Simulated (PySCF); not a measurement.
disilene anion (H4Si2), SMILES [SiH2]=[SiH2] (connectivity only; charge and spin as stated), charge -1, multiplicity 2. The structure is a stationary point at PBE-D3(BJ)/def2-TZVPD. The spin state was assumed, not searched.

The numbers are results of PySCF 2.14.0 with PBE-D3(BJ)/def2-TZVPD, not measurements.

Harmonic wavenumbers (cm⁻¹): 191, 324, 401, 437, 637, 649, 882, 892, 1939, 1946, 1948, 1961. Rotational constants (GHz): 59.92, 5.614, 5.461; symmetry number 2.

Task: Work out the zero-point energy and the ideal-gas rigid-rotor harmonic-oscillator thermochemistry at 298.15 K and 1 atm.

Result: ZPE = ½ Σ hcν = ½ × 12207 cm⁻¹ = 73.01 kJ/mol. H − E(el) = 88.03 kJ/mol. Entropy in J/(mol K): translation 159.85, rotation 89.15, vibration 26.64, spin 5.76, total 281.41. G − E(el) = 4.12 kJ/mol. Cp = 72.24 J/(mol K).
